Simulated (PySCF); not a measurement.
PySCF input for SiBr3, SMILES Br[Si](Br)Br, multiplicity 2, r2SCAN-D4/def2-SVP. The structure is a stationary point at r2SCAN-D4/def2-SVP.

```python
import numpy as np
from pyscf import gto, scf, dft, df
from pyscf.hessian import thermo

mol = gto.M(
    atom='''
    Si    0.00000000    0.00000000    0.63833618
    Br    1.82713601    1.05489747   -0.08511149
    Br   -1.82713601    1.05489747   -0.08511149
    Br   -0.00000000   -2.10979494   -0.08511149
    ''',
    basis='def2-SVP',
    charge=0,
    spin=1,
    max_memory=1600,
    verbose=3,
)
mf = dft.UKS(mol, xc='r2scan').density_fit(auxbasis='def2-universal-jkfit')
mf.disp = 'd4'
mf.grids.level = 4
mf.conv_tol = 1e-11
mf.max_cycle = 100
mf.kernel()
fine, coarse = mf.grids, dft.Grids(mol).set(level=1).build(with_non0tab=True)
for _ in range(3):  # follow internal instabilities
    mf.grids = coarse
    mo, _, stable, _ = mf.stability(return_status=True, nroots=4)
    mf.grids = fine
    if stable:
        break
    mf.kernel(mf.make_rdm1(mo, mf.mo_occ))

# [left out here: the lines that compute and print the analytic Hessian (its translational invariance restored by hand, since the grid's response is missing), thermochemistry and intensities]
```

Program output:

```

WARN: HOMO -0.19123518490543 >= LUMO -0.191235184905428

converged SCF energy = -8010.99212202332  <S^2> = 0.75343693  2S+1 = 2.003434
<class 'pyscf.df.df_jk.DFUKS'> wavefunction is stable in the internal stability analysis

WARN: MGGA Hessian is sensitive to dft grids. grids.level 4 may not be dense enough.


WARN: DFTD4 does not support analytical Hessian, using finite difference.


WARN: Mole.unit (angstrom) is changed to Bohr

Mode                                 0                   1                   2
Irrep
Freq [cm^-1]                       99.0074             99.0307            156.7608
Reduced mass [au]                  71.7401             71.7421             56.4428
Force const [Dyne/A]                0.4143              0.4145              0.8172
Char temp [K]                     142.4496            142.4832            225.5438
Normal mode                   x     y     z       x     y     z       x     y     z
       0  Si                -0.05 -0.00 -0.00    0.00 -0.05 -0.00   -0.00  0.00 -0.09
       1  Br                -0.03 -0.05 -0.00   -0.05  0.04 -0.00    0.05  0.03  0.01
       2  Br                -0.03  0.05  0.00    0.05  0.04 -0.00   -0.05  0.03  0.01
       3  Br                 0.07 -0.00  0.00   -0.00 -0.06  0.00    0.00 -0.06  0.01
Mode                                 3                   4                   5
Irrep
Freq [cm^-1]                      340.8165            467.4396            467.4523
Reduced mass [au]                  35.7366             31.9868             31.9864
Force const [Dyne/A]                2.4457              4.1179              4.1180
Char temp [K]                     490.3590            672.5416            672.5598
Normal mode                   x     y     z       x     y     z       x     y     z
       0  Si                 0.00 -0.00  0.15   -0.17  0.00  0.00    0.00  0.17  0.00
       1  Br                 0.03  0.02 -0.02    0.03  0.01 -0.01   -0.01 -0.01  0.01
       2  Br                -0.03  0.02 -0.02    0.03 -0.01  0.01    0.01 -0.01  0.01
       3  Br                 0.00 -0.03 -0.02    0.00 -0.00 -0.00   -0.00 -0.04 -0.01
temperature 298.1500 [K]
pressure 101325.00 [Pa]
Rotational constants [GHz] 0.92448 0.92448 0.47364
Symmetry number 3
Zero-point energy (ZPE) 0.00371 [Eh]   9752.600 [J/mol]
                           tot       elec      trans        rot        vib
Entropy [J/mol/K]       356.200      5.763    178.465    120.787     51.184
Cv [J/mol/K]             66.922      0.000     12.472     12.472     41.979
Cp [J/mol/K]             75.237      0.000     20.786     12.472     41.979
Internal energy [J/mol]                      3718.434   3718.434  17563.126
Internal energy [Eh]   -8010.98260  -8010.99212
Enthalpy [J/mol]                             6197.391   3718.434  17563.126
Enthalpy [Eh]          -8010.98166
Gibbs free energy [J/mol]                  -47012.076 -32294.348   2302.480
Gibbs free energy [Eh] -8011.02211
mode   freq/cm-1   IR/(km/mol)
   1       99.01         0.311
   2       99.03         0.312
   3      156.76         1.004
   4      340.82        11.941
   5      467.44       137.274
   6      467.45       137.305
max |gradient| / (hartree/bohr): 0.00021465475044582562
APT charges: [ 1.4001 -0.4653 -0.4653 -0.4653]
```

The calculation finished and met its thresholds.

Cost: roughly 10 core-minutes.
